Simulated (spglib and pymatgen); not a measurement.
# In2FeS4 in Fd-3m

Space group Fd-3m, origin choice 1 (No. 227); a = b = c = 10.677 Å, α = β = γ = 90.00°

| atom | site | symmetry | x | y | z |
|---|---|---|---|---|---|
| In | 16c | .-3m | 0.1250 | 0.1250 | 0.1250 |
| Fe | 8b | -43m | 0.5000 | 0.5000 | 0.5000 |
| S | 32e | .3m | 0.3738 | 0.3738 | 0.3738 |

Question: How many optical modes are there at Γ, of which symmetry, and which show in IR and Raman spectra?

Answer: Point group m-3m, 14 atoms in the primitive cell, 42 modes. Γ = A1g + Eg + T1g + 3T2g + 2A2u + 2Eu + 5T1u + 2T2u. Acoustic: T1u. IR active: 4T1u. Raman active: A1g + Eg + 3T2g. Silent: T1g + 2A2u + 2Eu + 2T2u. (Labels as in phonopy's character tables, standard setting.)

Structure: Materials Project mp-21112, relaxed with DFT. (spglib and pymatgen; tolerance 0.01 Å.)
